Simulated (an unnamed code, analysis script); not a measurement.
# Easy axis and orbital moments of 1 ML Ni on Ta(001), 1 substrate layer, part 2 of 2

Aim: the energy of 1 ML Ni on Ta(001), 1 substrate layer against the direction of its moments, and how it hangs on mesh and method.

unnamed code; PBE, PAW set soft_1.

So far, largest orbital moment of the d or f shell (μB): step 4 (moments along the normal, mesh 11×11×1) 0.124; step 5 (direction in plane, along a) 0.188; step 6 (direction in plane, across a) 0.188.

**8. Force theorem on 16×16×1**

Level of this step: unnamed-code DFT, anisotropy from one collinear run by second variation and the force theorem; PBE, PAW set soft_1; PAW set soft_1 (unnamed code).

The force theorem adds spin–orbit coupling to the states of one collinear run, with charge and longitudinal magnetisation frozen, and gives all directions at once.

Input file input.yaml:

```yaml
crystal:
  lattice:
    - [3.30256, 0.0, 0.0]
    - [0.0, 3.30256, 0.0]
    - [0.0, 0.0, 15.294495]
  atoms:
    - { symbol: Ta, position: [0.0, 0.0, 0.457681], spin: 0.63 }
    - { symbol: Ni, position: [0.5, 0.5, 0.542319], spin: 0.43 }
magnetization:
  spin_polarized: true
kpoints:
  mp_grid: { grid: [16, 16, 1] }
hamiltonian:
  xc: pbe
  pseudopotentials: { kind: paw, paw: { folder: soft_1 } }
scf:
  occupations: { method: fermi_dirac, width: 0.1 }
  max_iter: 120
  convergence: { dr2_threshold: 1.0e-08 }
  lower_state_search: "off"
basis:
  ecutwfc: 420.0
output:
  eigenstates:
    nscf_kmesh: { grid: [16, 16, 1] }
    top_band: c76
    magnetocrystalline_anisotropy:
      directions:
        - [0, 0, 1]
        - [1.0, 0.0, 0.0]
        - [0.0, 1.0, 0.0]
        - [0.707107, 0.0, 0.707107]
checkpoint:
  read: start
```

Run with:

```
> dft run input.yaml --threads 1 --pin off --max-ram 2048MiB --backend cpu --events-out ev --progress --plain --runs-dir out
```

Numbers of over 12 decimals in the logs are rounded to 6 here.

The program printed:

```text
Warning: checkpoint.read: spin seed differs: saved <digest>, current <digest>; the loaded state replaces the seed-built initial guess (but the starting_ns of a DFT+U solve that opens without the state's occupation matrices), so the run may converge into the producing seed's basin, or, where the symmetry group that follows from this deck's starting moments and starting_ns does not hold the saved magnetisation, lose th [...]
[...]
Crystal: 2 atoms, lattice volume = 166.816 Å³
Basis set: ecut = 420 eV, 3259 PW (Γ)
Bands: 21, of which v1, the nominal top of the filled ones, is band 16 counted from 1 (15 counted from 0)
Symmetry: 8 space group operations
[...]
k-points: 45 of 256
[...]
SCF iter   1: F=—  HF=-15769.455305 eV  |F-HF|=—  |Δ(HF+E_count)|=         —  Δρ=3.19e-6 (↑3.19e-6 ↓2.94e-6)  dr2=4.18e-8  dr2_m=4.28e-10  M=1.778 μB ∫|m|=1.786 μB  β_m=0.30  ethr=1.44e-6  ⟨swp⟩=3.2  Hψ=14014  notcnv=0
eigensolver tolerance schedule: the retry pair's looser diagonalisation over-reported the residual by 10722.79 of it (diagonalisation noise at an unbounded share of the residual, at the tolerance the schedule requests for it); recorded, not acted on — ethr = c·dr2/N_el stays at c = 1.0e-1
[...]
SCF iter   2: F=—  HF=-15769.455311 eV  |F-HF|=—  |Δ(HF+E_count)|=   6.17e-6  Δρ=2.64e-6 (↑1.01e-6 ↓2.64e-6)  dr2=1.37e-8  dr2_m=1.36e-9  M=1.778 μB ∫|m|=1.786 μB  β_m=0.25  ethr=1.35e-10  ⟨swp⟩=4.0  Hψ=5096  notcnv=0
SCF iter   3: F=-15769.455311 eV  HF=-15769.455311 eV  |F-HF|=7.44e-10  |Δ(HF+E_count)|=   3.16e-9  Δρ=1.60e-6 (↑4.33e-7 ↓1.60e-6)  dr2=3.85e-9  dr2_m=8.65e-10  M=1.778 μB ∫|m|=1.786 μB  ethr=3.23e-11  ⟨swp⟩=5.1  Hψ=5177  notcnv=0
SCF 1 converged in 3 iterations: F = -15769.455311 eV  dr2 = 3.85e-9
[...]
NSCF: frozen V_eff on 45 k-points
Magnetocrystalline anisotropy: 0 of 45 k-points coupled
Magnetocrystalline anisotropy: 45 of 45 k-points coupled
SCF converged after 3 iterations
Magnetization: 1.7777 μB (16.3889 up, 14.6111 down)
Absolute magnetization: 1.7860 μB (∫|ρ↑−ρ↓|, with the PAW one-centre terms)
[...]
Per-site moments (μB) at R_I (Å): [(0.633698, 1.101396), (0.431638, 1.101396)]
Free energy (F): -15769.455311 eV
[...]
Internal energy: -15769.337293 eV  (E = F + TS)
E sigma→0 (E₀):  -15769.396302 eV
Entropy (-TS):   -0.118019 eV (-59.009 meV/atom)
Fermi energy:    -0.260772 eV
[...]
--- Band table (eV; the first three rows and the last of 90) ---
  k-point 0 ↑: bands = [... 12 lower, -1.8709, -1.8709, -1.1498, -0.8244, -0.7898, 0.9731, 0.9731, 2.5176, ... 1 higher]
  k-point 1 ↑: bands = [... 12 lower, -1.8880, -1.8777, -1.1066, -0.8399, -0.7663, 0.9725, 1.0051, 2.4376, ... 1 higher]
  k-point 2 ↑: bands = [... 12 lower, -1.9291, -1.9020, -1.0428, -0.8409, -0.6834, 0.9810, 1.0930, 2.2319, ... 1 higher]
  k-point 44 ↓: bands = [... 12 lower, -1.0107, -0.9861, -0.5267, -0.5267, 1.5561, 2.7366, 2.7366, 4.0336, ... 1 higher]
```

Elapsed: 73 s, on 1 thread of AMD EPYC 9B45 (Zen 5), shared host; peak memory 0.94 GiB.

magnetocrystalline_anisotropy.tsv:

```text
# direction_x	direction_y	direction_z	energy_mev	energy_tetrahedra_mev	beyond_first_order_mev	atom_0_mev	atom_1_mev	spread_mev	spread_tetrahedra_mev	orbital_0_along_direction_mub	orbital_1_along_direction_mub
# format = dft-magnetocrystalline-anisotropy/3
# nscf_kmesh_grid = 16 16 1
# nscf_kmesh_shift = 0 0 0
# n_bands = 92
# occupation_method = fermi_dirac
# smearing_width_ev = 0.1
# xc_rung = gga
# a1_ang = 3.30256 0 0
# a2_ang = 0 3.30256 0
# a3_ang = 0 0 15.2945
# atom = 0 Ta 0 0 0.457681
# atom = 1 Ni 0.5 0.5 0.542319
# kernel_functional = own
# kernel_scale = 1.49733
# goldstone_residual = 0.156133
# bands_end_over_fermi_ev = 32.3639
# easy_direction_run = 2
# easy_direction_tetrahedra = 3
0	0	1	0	0	0.00812584	0	0	0	0	-0.10638	0.0531292
1	0	0	-0.186741	0.227839	0.012004	-0.341306	0.224697	0.791952	2.7517	-0.168579	0.0633097
0	1	0	-0.186741	0.227839	0.012004	-0.341306	0.224697	0.791952	2.7517	-0.168579	0.0633097
0.707107	0	0.707107	-0.0885766	-0.0228067	0.0188079	-0.16107	0.114371	0.488053	2.02069	-0.137624	0.0582346
```

**9. Moments along the normal, mesh 22×22×1**

The anisotropy is a small difference of large sums over k, so the mesh is changed to 22×22×1.

input.yaml, the sections that differ from step 8:

```yaml
crystal:
  lattice:
    - [3.30256, 0.0, 0.0]
    - [0.0, 3.30256, 0.0]
    - [0.0, 0.0, 15.294495]
  atoms:
    - { symbol: Ta, position: [0.0, 0.0, 0.457681], spin: 0.63, spin_axis: [0.0, 0.0, 1.0] }
    - { symbol: Ni, position: [0.5, 0.5, 0.542319], spin: 0.43, spin_axis: [0.0, 0.0, 1.0] }
kpoints:
  mp_grid: { grid: [22, 22, 1] }
hamiltonian:
  xc: pbe
  noncollinear_xc: locally_collinear
  pseudopotentials: { kind: paw_fr, paw: { folder: soft_1 } }
magnetization:
  noncollinear: true
  spin_orbit: true
output:
  hubbard: { sites: [{ species: Ni, l: d }, { species: Ta, l: d }] }
# scf, basis: as in step 8
# checkpoint: removed
```

The program printed:

```text
[...]
Crystal: 2 atoms, lattice volume = 166.816 Å³
Basis set: ecut = 420 eV, 3259 PW (Γ)
Bands: 40, of which v1, the nominal top of the filled ones, is band 31 counted from 1 (30 counted from 0)
Symmetry: 4 space group operations + 4 with time reversal
[...]
k-points: 78 of 484 (time reversal used)
Projection manifold: j_resolved (fully-relativistic pseudo-atomic orbitals)
[...]
k-point 2: bands = [... 27 lower, -1.5429, -1.0605, -0.8388, -0.7153, -0.4593, -0.0168, 0.1310, 0.9461, ... 5 higher]
  k-point 77: bands = [... 27 lower, -1.0216, -1.0168, -0.9738, -0.6079, -0.4901, 0.6805, 1.4665, 1.7206, ... 5 higher]
--- Occupation matrices: 2 shells (Löwdin-built; ε = 2.00e-2, provisional) ---
  Ta0 d_5D: site group C4v (4mm)
[...]
Ni1 d_3D: site group C4v (4mm)
[...]
[key lines of the parts left out:]
SCF converged after 33 iterations
Magnetization: |M| = 1.6823 μB,  M = (-0.0000, -0.0000, +1.6823) μB
Free energy (F): -15792.354429 eV
Fermi energy:    -0.270795 eV
```

The job ended after 99 s (1 thread; peak memory 1.2 GiB).

It ends ferromagnetic, with 0.589 μB on the largest site. The orbital moment of Ta no. 1 has a size of 0.12 μB.

**10. Moments along the normal, mesh 28×28×1**

The anisotropy is a small difference of large sums over k, so the mesh is changed to 28×28×1.

input.yaml: that of step 9 with these lines changed.

```diff
@@ -9,3 +9,3 @@
 kpoints:
-  mp_grid: { grid: [22, 22, 1] }
+  mp_grid: { grid: [28, 28, 1] }
 hamiltonian:
```

The program printed:

```text
[...]
Crystal: 2 atoms, lattice volume = 166.816 Å³
Basis set: ecut = 420 eV, 3259 PW (Γ)
Bands: 40, of which v1, the nominal top of the filled ones, is band 31 counted from 1 (30 counted from 0)
Symmetry: 4 space group operations + 4 with time reversal
[...]
k-points: 120 of 784 (time reversal used)
Projection manifold: j_resolved (fully-relativistic pseudo-atomic orbitals)
[...]
k-point 2: bands = [... 27 lower, -1.5388, -1.0840, -0.8315, -0.7362, -0.4917, -0.0204, 0.1341, 0.9391, ... 5 higher]
  k-point 119: bands = [... 27 lower, -1.0216, -1.0168, -0.9738, -0.6078, -0.4901, 0.6805, 1.4664, 1.7206, ... 5 higher]
--- Occupation matrices: 2 shells (Löwdin-built; ε = 2.00e-2, provisional) ---
  Ta0 d_5D: site group C4v (4mm)
[...]
Ni1 d_3D: site group C4v (4mm)
[...]
[key lines of the parts left out:]
SCF converged after 35 iterations
Magnetization: |M| = 1.6824 μB,  M = (-0.0000, +0.0000, +1.6824) μB
Free energy (F): -15792.354434 eV
Fermi energy:    -0.270787 eV
```

Wall time 2.9 min (1 thread); peak memory 1.5 GiB.

It ends ferromagnetic, with 0.589 μB on the largest site. The orbital moment of Ta no. 1 has a size of 0.12 μB.

The spin–orbit runs not shown (10) differ from those above in the direction alone.

**11. Side runs that gave no result**

| changed | outcome |
| --- | --- |
| none (memory cap of the command) | refused or stopped by the program |

**12. The ladder**

Moments typed tilted by 45 degrees turned away from that direction in at least one run, so that direction is left out.

Directions (Cartesian, up to a sign that does not matter): normal = (0, 0, 1); in plane, along a = (1, 0, 0); in plane, across a = (0, 1, 0).

Energies by direction:

| method | basis | mesh | smearing (eV) | E normal (meV/cell) | E in plane, along a (meV/cell) | E in plane, across a (meV/cell) | cost of the runs that converged (core minutes) |
| --- | --- | --- | --- | --- | --- | --- | --- |
| self-consistent | PAW set soft_1 | 11x11x1 | 0.1 | 0 | -0.595 | -0.595 | 5.684 |
| self-consistent | PAW set soft_1 | 16x16x1 | 0.1 | 0 | -0.6017 | -0.6016 | 11.57 |
| force theorem | PAW set soft_1 | 16x16x1 | 0.1 | 0 | -0.1867 | -0.1867 | 1.22 |
| self-consistent | PAW set soft_1 | 22x22x1 | 0.1 | 0 | -0.5972 | -0.5968 | 20.14 |
| self-consistent | PAW set soft_1 | 28x28x1 | 0.1 | 0 | -0.5961 | -0.5959 | 32.81 |

Atoms are numbered from 1 in the order of the input (the log counts from 0); those that repeat these sizes, with either sign, are left out. Spin and orbital moments of the d and f shells:

| method | basis | mesh | direction | atom | shell spin along it (μB) | orbital moment along it (μB) |
| --- | --- | --- | --- | --- | --- | --- |
| self-consistent | PAW set soft_1 | 11x11x1 | normal | Ta no. 1 | 1.102 | -0.1235 |
| self-consistent | PAW set soft_1 | 11x11x1 | normal | Ni no. 2 | 0.3674 | 0.0543 |
| self-consistent | PAW set soft_1 | 11x11x1 | in plane, along a | Ta no. 1 | 1.105 | -0.188 |
| self-consistent | PAW set soft_1 | 11x11x1 | in plane, along a | Ni no. 2 | 0.3674 | 0.059 |
| self-consistent | PAW set soft_1 | 11x11x1 | in plane, across a | Ta no. 1 | 1.105 | -0.188 |
| self-consistent | PAW set soft_1 | 11x11x1 | in plane, across a | Ni no. 2 | 0.3674 | 0.059 |
| self-consistent | PAW set soft_1 | 16x16x1 | normal | Ta no. 1 | 1.095 | -0.123 |
| self-consistent | PAW set soft_1 | 16x16x1 | normal | Ni no. 2 | 0.364 | 0.0538 |
| self-consistent | PAW set soft_1 | 16x16x1 | in plane, along a | Ta no. 1 | 1.097 | -0.1883 |
| self-consistent | PAW set soft_1 | 16x16x1 | in plane, along a | Ni no. 2 | 0.3637 | 0.0583 |
| self-consistent | PAW set soft_1 | 16x16x1 | in plane, across a | Ta no. 1 | 1.098 | -0.1883 |
| self-consistent | PAW set soft_1 | 16x16x1 | in plane, across a | Ni no. 2 | 0.3637 | 0.0583 |
| self-consistent | PAW set soft_1 | 22x22x1 | normal | Ta no. 1 | 1.095 | -0.1229 |
| self-consistent | PAW set soft_1 | 22x22x1 | normal | Ni no. 2 | 0.3636 | 0.0537 |
| self-consistent | PAW set soft_1 | 22x22x1 | in plane, along a | Ta no. 1 | 1.097 | -0.1883 |
| self-consistent | PAW set soft_1 | 22x22x1 | in plane, along a | Ni no. 2 | 0.3633 | 0.0584 |
| self-consistent | PAW set soft_1 | 22x22x1 | in plane, across a | Ta no. 1 | 1.097 | -0.1883 |
| self-consistent | PAW set soft_1 | 22x22x1 | in plane, across a | Ni no. 2 | 0.3633 | 0.0584 |
| self-consistent | PAW set soft_1 | 28x28x1 | normal | Ta no. 1 | 1.095 | -0.123 |
| self-consistent | PAW set soft_1 | 28x28x1 | normal | Ni no. 2 | 0.3637 | 0.0537 |
| self-consistent | PAW set soft_1 | 28x28x1 | in plane, along a | Ta no. 1 | 1.097 | -0.1883 |
| self-consistent | PAW set soft_1 | 28x28x1 | in plane, along a | Ni no. 2 | 0.3634 | 0.0584 |
| self-consistent | PAW set soft_1 | 28x28x1 | in plane, across a | Ta no. 1 | 1.097 | -0.1883 |
| self-consistent | PAW set soft_1 | 28x28x1 | in plane, across a | Ni no. 2 | 0.3634 | 0.0584 |

**13. What came out**

```yaml
easy_direction_among_those_tried_spin_orbit_part: in plane, along a and in plane, across a (alike)
hardest_less_easiest_direction_mesh_28x28x1: 0.596 meV a cell of 2 atoms
orbital_moment_of_ta_no_1_along_its_axis_moments_in_plane_along_a: -0.188 μB
```

What this shows: The easy direction among those tried is in plane, along a and in plane, across a, by 0.596 meV a cell against the hardest one tried, on the mesh 28x28x1. All levels agree on the spin–orbit part's easy direction. E(in plane, along a) − E(normal) runs from -0.602 to -0.187 meV over the levels, while their cost spans 1.2 to 33 core minutes. The size of the anisotropy is not settled between the levels. These are free energies at a smearing of 0.1 eV; extrapolated to zero smearing, E(normal) − E(in plane, along a) on the finest mesh is 0.526 meV in place of 0.596. Summed by tetrahedra, the force-theorem run gives 0.228 meV for E(in plane, along a) − E(normal) in place of -0.187, so the result still hangs on the treatment of the Fermi surface. The two directions in the plane give one energy. In some runs the magnetisation had not met its own threshold when the density had. On Ta no. 1 the orbital moment's part along the typed axis, for moments in plane, along a, is opposed to the spin, 17 % of it. Magnetic dipole terms are not in these energies. Point dipoles of the size of the site spins add -0.0090 meV for «in plane, along a» and -0.0090 meV for «in plane, across a» against «normal», which leaves the lowest direction as it is. All of this holds for the ferromagnetic order, the only one run; whether the real compound orders so is not tested. Energies are free energies at a smearing of 0.1 eV, and with partly filled levels differences shift, at times strongly, as the smearing goes to zero. The cell was taken as built, with atoms unrelaxed. In doubt: the program's search for lower states was switched off, so a lower magnetic state than those reached may exist.

[Logs and program files are shortened in this print: banners, set-up blocks, solver, clock and traceback lines can be left out without a mark of their own.]

[Logs are printed without paths, hosts, clocks, repeated set-up lines and the standing remarks that a program may print on its own settings, such as how far it seeks lower states.]

[Hosts, paths, dates, database ids (printed as entryN), source tags and the programs' standing remarks are cut or masked in the printed files.]
